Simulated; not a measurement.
Effort and miss along a sweep of kpoints.mp_grid.grid: a sheet of YN (4 atoms in the cell)

```
CELL_PARAMETERS angstrom
      4.64903     0.00000     0.00000
     -2.32451     4.02618     0.00000
      0.00000     0.00000    19.95939
ATOMIC_POSITIONS crystal
  Y  0.66667 0.33333 0.42053
  Y  0.66667 0.33333 0.57947
  N  0.33333 0.66667 0.35071
  N  0.33333 0.66667 0.64929
```

Method of the run: PBEsol, default PAW files made with PBE (plane waves).

Base settings: basis.ecutwfc = 420 eV; kpoints.mp_grid.grid = 7 7 1; hamiltonian.xc = pbesol; hamiltonian.pseudopotentials = {kind: paw} (the program's default PAW files); scf.occupations.method = methfessel_paxton; scf.occupations.width = 0.05 eV.

Misses are taken against the tightest run, 20 20 1, which need not be fully converged itself. The energy is the free energy per atom.

The count of work is k-points × plane waves × bands × iterations; it is no time, and leaves out set-up, grids and terms that scale otherwise. 

The starting cell was generated: these elements placed on a structure prototype, without a prior relaxation; it need not be a known phase or ordering of this composition. In the base run, forces exceed 1 eV/Å.

```
kpoints.mp_grid.grid  energy less reference (meV/atom)  largest difference in the force on any atom (eV/Å)  count of work / reference
--------------------  --------------------------------  --------------------------------------------------  -------------------------
1 1 1                                          -294.90                                               0.858                      0.050
2 2 1                                            23.16                                               0.128                      0.058
3 3 1                                            13.93                                               0.055                      0.081
4 4 1                                             2.42                                               0.005                      0.091
5 5 1                                             1.42                                               0.030                       0.12
6 6 1                                             0.20                                               0.011                       0.14
7 7 1                                             0.12                                               0.020                       0.18
8 8 1                                             0.18                                               0.010                       0.23
9 9 1                                            -0.02                                               0.009                       0.27
11 11 1                                          -0.02                                               0.003                       0.40
13 13 1                                           0.03                                               0.001                       0.48
16 16 1                                          -0.01                                               0.002                       0.68
20 20 1                                           0.00                                               0.000                        1.0
```

Coarsest setting among those run that, with all tighter ones, holds the energy within 10 meV/atom of the reference: 4 4 1, off by 2.4 meV/atom; it needs 0.091 of the reference's count of work.

Coarsest setting among those run that, with all tighter ones, holds the energy within 2 meV/atom of the reference: 5 5 1, off by 1.4 meV/atom; it needs 0.12 of the reference's count of work.

The step from 2 2 1 to 9 9 1: it takes the miss in the energy from 23 to 0.02 meV/atom, for 4.7 times the count of work.

Keys are those of the program.
